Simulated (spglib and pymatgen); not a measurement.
## Nb2AsC in P6₃/mmc

Space group P6₃/mmc (No. 194); a = b = 3.357 Å, c = 11.932 Å, α = β = 90.00°, γ = 120.00°

```json
[
 {"atom": "Nb", "site": "4f", "symmetry": "3m.", "x": "0.3333", "y": "0.6667", "z": "0.0947"},
 {"atom": "As", "site": "2d", "symmetry": "-6m2", "x": "0.6667", "y": "0.3333", "z": "0.2500"},
 {"atom": "C", "site": "2a", "symmetry": "-3m.", "x": "0.0000", "y": "0.0000", "z": "0.0000"}
]
```

The cell is strained by +3 % along [001]; perpendicular directions and fractional coordinates are kept.

**Question.** What space group results, and how do the sites split?

**Answer.** Hexagonal, point group 6/mmm (order 24, from 24), Pearson symbol hP8. Geometry alone; nothing is said of energy. Sites in one of the equivalent settings:

Space group P6₃/mmc (No. 194); a = 3.3572 Å, b = 3.3572 Å, c = 12.2899 Å, α = 90.00°, β = 90.00°, γ = 120.00°

| atom | site | symmetry | x | y | z |
|---|---|---|---|---|---|
| Nb | 4f | 3m. | 0.3333 | 0.6667 | 0.0947 |
| As | 2d | -6m2 | 0.6667 | 0.3333 | 0.2500 |
| C | 2a | -3m. | 0.0000 | 0.0000 | 0.0000 |

Coordinates from mp-9989 of the Materials Project (computed, not measured). (spglib and pymatgen; tolerance 0.01 Å.)
